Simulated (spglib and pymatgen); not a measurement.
CaV2P2H8O14 structure problem

Space group P1 (No. 1); a = 6.3967 Å, b = 6.4292 Å, c = 6.6679 Å, α = 75.51°, β = 86.39°, γ = 89.77°

```csv
atom,site,symmetry,x,y,z
Ca,1a,1,0.4753,0.5341,0.1561
V,1a,1,0.1713,0.5051,0.6943
V,1a,1,0.6791,0.0595,0.5256
H,1a,1,0.0286,0.5227,0.0956
H,1a,1,0.1007,0.2835,0.1766
H,1a,1,0.5812,0.1151,0.0570
H,1a,1,0.7775,0.2673,0.0140
H,1a,1,0.8131,0.7537,0.2365
H,1a,1,0.8356,0.8208,0.9848
H,1a,1,0.3399,0.9339,0.2700
H,1a,1,0.2129,0.9142,0.0783
P,1a,1,0.6700,0.5360,0.6200
P,1a,1,0.1674,0.0359,0.6022
O,1a,1,0.2164,0.5523,0.4419
O,1a,1,0.6775,0.9912,0.7775
O,1a,1,0.6490,0.3843,0.4732
O,1a,1,0.8596,0.4773,0.7530
O,1a,1,0.6922,0.7637,0.4684
O,1a,1,0.4761,0.5193,0.7755
O,1a,1,0.1439,0.8040,0.7379
O,1a,1,0.9899,0.0933,0.4467
O,1a,1,0.1716,0.1830,0.7517
O,1a,1,0.3729,0.0638,0.4561
O,1a,1,0.1389,0.4180,0.0709
O,1a,1,0.6689,0.2031,0.1231
O,1a,1,0.8349,0.6990,0.1094
O,1a,1,0.3510,0.8940,0.1339
```

**Question.** Compute the powder pattern for Cu Kα radiation (λ = 1.54184 Å).

**Answer.** Simulated powder pattern, Cu Kα, λ = 1.54184 Å (kinematic, ideal powder, no thermal factors, no anomalous dispersion; the 30 strongest lines at most, above 1 %, up to 2θ = 90°):

| 2θ (°) | d (Å) | I/Imax (%) | hkl |
|---|---|---|---|
| 13.74 | 6.443 | 100 | (001) |
| 13.87 | 6.384 | 8.0 | (100) |
| 14.23 | 6.224 | 12 | (010) |
| 17.15 | 5.170 | 9.3 | (011) |
| 20.20 | 4.396 | 20 | (-1 0 1) |
| 22.20 | 4.003 | 13 | (0 -1 1) |
| 27.69 | 3.221 | 29 | (002) |
| 27.81 | 3.207 | 13 | (012) |
| 27.95 | 3.192 | 38 | (200) |
| 28.56 | 3.126 | 32 | (021) |
| 28.68 | 3.112 | 47 | (020) |
| 30.27 | 2.953 | 10 | (102) |
| 30.45 | 2.936 | 33 | (201) |
| 31.66 | 2.826 | 6.4 | (210) |
| 31.84 | 2.811 | 6.9 | (1 -2 0) |
| 32.08 | 2.790 | 25 | (-2 0 1) |
| 34.40 | 2.607 | 9.3 | (0 -1 2) |
| 34.70 | 2.585 | 10 | (022) |
| 35.02 | 2.562 | 5.9 | (0 -2 1) |
| 39.99 | 2.254 | 8.4 | (221) |
| 40.78 | 2.212 | 7.1 | (-2 2 1) |
| 42.07 | 2.148 | 9.7 | (003) |
| 44.55 | 2.034 | 6.0 | (2 -2 1) |
| 44.85 | 2.021 | 5.8 | (3 -1 0) |
| 45.20 | 2.006 | 8.0 | (310) |
| 45.41 | 1.997 | 7.1 | (-1 0 3) |
| 45.70 | 1.985 | 6.1 | (032) |
| 53.08 | 1.725 | 6.1 | (-3 0 2) |
| 57.33 | 1.607 | 6.6 | (041) |
| 57.77 | 1.596 | 7.3 | (400) |

Coordinates from mp-728959 of the Materials Project (computed, not measured). Analysis: spglib and pymatgen, 0.01 Å.
